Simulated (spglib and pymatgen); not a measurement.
# Tb2MgSi2: one structure

```
CELL_PARAMETERS angstrom
      7.19453     0.00000     0.00000
      0.00000     7.19453     0.00000
      0.00000     0.00000     4.22238
ATOMIC_POSITIONS crystal
  Tb 0.67870 0.17870 0.50000
  Tb 0.32130 0.82130 0.50000
  Tb 0.82130 0.67870 0.50000
  Tb 0.17870 0.32130 0.50000
  Mg 0.00000 0.00000 0.00000
  Mg 0.50000 0.50000 0.00000
  Si 0.11701 0.61701 0.00000
  Si 0.88299 0.38299 0.00000
  Si 0.38299 0.11701 0.00000
  Si 0.61701 0.88299 0.00000
```

**Question.** Convert this structure to an XYZ file.

**Answer.** 
```xyz
10
Lattice="7.1945 0.0000 0.0000 0.0000 7.1945 0.0000 0.0000 0.0000 4.2224" Properties=species:S:1:pos:R:3 pbc="T T T"
Tb     4.8829     1.2857     2.1112
Tb     2.3116     5.9089     2.1112
Tb     5.9089     4.8829     2.1112
Tb     1.2857     2.3116     2.1112
Mg     0.0000     0.0000     0.0000
Mg     3.5973     3.5973     0.0000
Si     0.8418     4.4391     0.0000
Si     6.3527     2.7554     0.0000
Si     2.7554     0.8418     0.0000
Si     4.4391     6.3527     0.0000
```

The structure is the DFT-relaxed one (GGA, GGA+U or r2SCAN) of Materials Project entry mp-1205816. (spglib and pymatgen; tolerance 0.01 Å.)
